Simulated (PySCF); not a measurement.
Gas-phase reaction: 2 CH3Cl + 3 C2H4 → 2 C2H3Cl + 4 CH3

Computed with PySCF (xtb for GFN2) and rigid-rotor harmonic-oscillator thermochemistry at 1 bar. † marks an energy on the PBE0/def2-TZVP geometry and frequencies; other levels use their own. MP2 and CCSD(T) freeze the core. 6-31G* has spherical d functions here. Open shells (unrestricted): CH3 (multiplicity 2); the rest are closed-shell singlets. GFN2 has no spin-polarisation term. B3LYP is the form with VWN-RPA correlation. MP2 isn't extrapolated to the basis-set limit; its ΔH°(298 K) is 617.7 kJ in def2-SVP and 636.4 kJ in def2-TZVPP. CCSD(T) isn't extrapolated to the basis-set limit; its ΔH°(298 K) is 610.2 kJ in def2-SVP and 620.7 kJ in def2-TZVPP. The harmonic model lacks anharmonicity and excited electronic states, which grow with temperature; levels with a mode under 35 cm⁻¹ are left out.

```tsv
level	ΔE electronic, kJ	ΔH°(298 K), kJ	ΔS°(298 K), J/K	ΔG°(1400 K), kJ
B3LYP/6-31G*	671	620	184	327
B3LYP/def2-TZVP†	652	602	180	316
CCSD(T)/def2-TZVPP†	671	621	180	335
GFN2-xTB	890	843	182	554
M06-2X/def2-TZVP†	686	636	180	350
MP2/def2-SVP†	668	618	180	332
MP2/def2-TZVPP†	687	636	180	351
PBE0/def2-QZVP†	649	599	180	313
r2SCAN/def2-TZVP†	598	547	180	262
ωB97M-V/def2-TZVP†	688	638	180	352
```
ΔH° is lowest at r2SCAN/def2-TZVP† and highest at GFN2-xTB. No reference value is set beside these.
